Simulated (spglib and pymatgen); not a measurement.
```cif
data_PrSn3
_chemical_formula_sum 'Pr1 Sn3'
_space_group_name_H-M_alt 'Pm-3m'
_space_group_IT_number 221
_space_group_name_Hall '-P 4 2 3'
_cell_length_a 4.78229
_cell_length_b 4.78229
_cell_length_c 4.78229
_cell_angle_alpha 90.000
_cell_angle_beta 90.000
_cell_angle_gamma 90.000
loop_
_atom_site_label
_atom_site_type_symbol
_atom_site_symmetry_multiplicity
_atom_site_Wyckoff_symbol
_atom_site_fract_x
_atom_site_fract_y
_atom_site_fract_z
_atom_site_occupancy
Pr1 Pr 1 a 0.00000 0.00000 0.00000 1
Sn1 Sn 3 c 0.00000 0.50000 0.50000 1
```

Task: Do the factor-group analysis of the Γ-point phonons.

Result: Point group m-3m, 4 atoms in the primitive cell, 12 modes. Γ = 3T1u + T2u. Acoustic: T1u. IR active: 2T1u. Raman active: none. Silent: T2u. (Labels as in phonopy's character tables, standard setting.)

The structure is the DFT-relaxed one (GGA, GGA+U or r2SCAN) of Materials Project entry mp-376. Analysis: spglib and pymatgen, 0.01 Å.
